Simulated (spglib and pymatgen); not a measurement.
## Ta3Sb(PO4)6: a form to analyse

Space group R3, hexagonal axes (No. 146); a = b = 8.717 Å, c = 22.284 Å, α = β = 90.00°, γ = 120.00°

```
atom  site  symmetry       x       y       z
----  ----  --------  ------  ------  ------
Ta      3a        3.  0.0000  0.0000  0.8600
Ta      3a        3.  0.0000  0.0000  0.6418
Ta      3a        3.  0.0000  0.0000  0.1408
Sb      3a        3.  0.0000  0.0000  0.3625
P       9b         1  0.2849  0.2851  0.2499
P       9b         1  0.3861  0.0751  0.0834
O       9b         1  0.2242  0.1605  0.3022
O       9b         1  0.4709  0.1839  0.1401
O       9b         1  0.4592  0.1983  0.0283
O       9b         1  0.1760  0.1947  0.1932
O       9b         1  0.0764  0.4954  0.0798
O       9b         1  0.6487  0.1320  0.2388
O       9b         1  0.2135  0.1511  0.5942
O       9b         1  0.1881  0.0171  0.0891
```

Primitive lattice vectors (Å):
```
 4.3584   2.5163   7.4281
-4.3584   2.5163   7.4281
 0.0000  -5.0326   7.4281
```

Question: Compute the reciprocal basis b1, b2, b3 (a_i·b_j = 2π δ_ij).

Answer: rows in 1/Å:
```
 0.7208   0.4162   0.2820
-0.7208   0.4162   0.2820
 0.0000  -0.8323   0.2820
```

Zone volume 0.5075 Å⁻³.

Question: How many irreducible k-points remain of a Γ-centred 5×5×5 mesh, with time reversal?

Answer: 23 of 125.

The structure is the DFT-relaxed one (GGA, GGA+U or r2SCAN) of Materials Project entry mp-1218132. (spglib and pymatgen; tolerance 0.01 Å.)
